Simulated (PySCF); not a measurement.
Gas-phase reaction: SnH2 + 2 Cl + SnCl4 ⇌ 2 SnHCl3

Computed with PySCF (xtb for GFN2) and rigid-rotor harmonic-oscillator thermochemistry at 1 bar. † marks an energy on the PBE0/def2-TZVP geometry and frequencies; other levels use their own. CCSD(T) freezes the core. Open shells (unrestricted): Cl (multiplicity 2, electronic degeneracy 6); the rest are closed-shell singlets. GFN2 has no spin-polarisation term. Spin-orbit splitting is ignored; it lowers the true energy and changes the entropy of Cl. B3LYP is the form with VWN-RPA correlation. Sn: scalar-relativistic def2 core potential, no spin-orbit coupling. SnH2, SnHCl3: computed as isolated molecules; such fragments, hydroxides, amides, oligomers or adducts are transient or little studied in the gas. CCSD(T) isn't extrapolated to the basis-set limit; its ΔH°(298 K) is -602.0 kJ in def2-SVP and -647.9 kJ in def2-TZVPP. The harmonic model lacks anharmonicity and excited electronic states, which grow with temperature; levels with a mode under 35 cm⁻¹ are left out. Soft modes under 120 cm⁻¹ make the harmonic entropy rough for SnCl4, SnHCl3.

ΔH° and ΔS° at 298 K: B3LYP/def2-TZVP† -627 kJ, -243 J/K; BLYP/def2-TZVP† -612 kJ, -243 J/K; CCSD(T)/def2-SVP† -602 kJ, -243 J/K; CCSD(T)/def2-TZVPP† -648 kJ, -243 J/K; GFN2-xTB -516 kJ, -236 J/K.

### Question
With the heat capacities included, give log10 K (1 bar) at 800, 1000, 1200, 1600, 2500 K from B3LYP/def2-TZVP†, BLYP/def2-TZVP†, CCSD(T)/def2-SVP†, CCSD(T)/def2-TZVPP†, GFN2-xTB.

### Answer
```tsv
T (K)	B3LYP/def2-TZVP†	BLYP/def2-TZVP†	CCSD(T)/def2-SVP†	CCSD(T)/def2-TZVPP†	GFN2-xTB
800	28.2	27.3	26.6	29.6	21.5
1000	20.1	19.3	18.8	21.2	14.8
1200	14.6	14.0	13.6	15.6	10.3
1600	7.9	7.4	7.1	8.6	4.8
2500	0.6	0.3	0.1	1.1	-1.1
```
